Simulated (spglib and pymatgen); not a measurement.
GaAsO₄: a form to analyse

Space group C222₁ (No. 20); a = 7.024 Å, b = 7.048 Å, c = 7.142 Å, α = 90.00°, β = 90.00°, γ = 90.00°

| atom | site | symmetry | x | y | z |
|---|---|---|---|---|---|
| Ga | 4a | 2.. | 0.1723 | 0.0000 | 0.0000 |
| As | 4b | .2. | 0.0000 | 0.3323 | 0.2500 |
| O | 8c | 1 | 0.0187 | 0.2051 | 0.0499 |
| O | 8c | 1 | 0.1945 | 0.4705 | 0.2804 |

Task: With the formal charges Ga +3, As +5, O -2, give the electrostatic site potentials and the Ewald energy per formula unit.

Result: Ewald energy -298.26 eV per GaAsO4 (-28777 kJ/mol). Potentials: Ga (4a) -34.36 V, As (4b) -53.09 V, O (8c at 0.019, 0.205, 0.050) 28.34 V, O (8c at 0.195, 0.471, 0.280) 28.65 V (zero of potential: the cell average). This is the point-charge term alone, without repulsion, polarisation or covalency.

Coordinates from mp-1102977 of the Materials Project (computed, not measured). Worked out with spglib and pymatgen to 0.01 Å.
